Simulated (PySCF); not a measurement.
Gas-phase reaction: 2 ICl + 2 O + 2 H = 2 HOI + Cl2

Method: PySCF energies plus ideal-gas RRHO corrections (1 bar). † marks an energy on the PBE0/def2-TZVP geometry and frequencies. MP2 and CCSD(T) freeze the core. Open shells (unrestricted): O (multiplicity 3), H (multiplicity 2); the rest are closed-shell singlets. Spin-orbit splitting is ignored; it lowers the true energy and changes the entropy of O. B3LYP is the form with VWN-RPA correlation. I: scalar-relativistic def2 core potential, no spin-orbit coupling. MP2 isn't extrapolated to the basis-set limit. CCSD(T) isn't extrapolated to the basis-set limit.

```csv
level,"ΔH°(298 K), kJ"
B3LYP/def2-TZVP†,-1068
CCSD(T)/def2-SVP†,-945
HF/def2-TZVP†,(withheld)
M06-2X/def2-TZVP†,(withheld)
MP2/def2-TZVPP†,-1091
PBE/def2-TZVP†,-1131
PBE0/def2-QZVP†,-1062
r2SCAN/def2-TZVP†,-1073
ωB97M-V/def2-TZVP†,(withheld)
ωB97X-V/def2-TZVP†,(withheld)
```

Problem. What belongs in the gaps?

Solution. 
- HF/def2-TZVP†, ΔH°(298 K), kJ: -505
- M06-2X/def2-TZVP†, ΔH°(298 K), kJ: -1069
- ωB97M-V/def2-TZVP†, ΔH°(298 K), kJ: -1078
- ωB97X-V/def2-TZVP†, ΔH°(298 K), kJ: -1072
